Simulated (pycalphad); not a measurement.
All values are pycalphad results on the COST 507 light-alloy database (1999) (1 atm), not direct measurements. The database dates from 1999; later assessments differ in places, in temperatures and in the compounds included. Not assessed as a whole: an extrapolation from subsystems, which can miss ternary compounds. Kinetics are ignored, which matters at the lower temperatures.

**Al-3.36Cu-0.6156Zn (wt.%): equilibrium cooling sequence**

```csv
T (K),phases above,phases below
923.6,liquid,fcc + liquid
852.9,fcc + liquid,fcc
759.7,fcc,ALCU_THETA + fcc
```

Changes were sought between steps of 20 K, so a narrower field can be missed.

Database names, with the compositions (at.%) that they take in these runs: ALCU_THETA: Al 67 Cu 32.
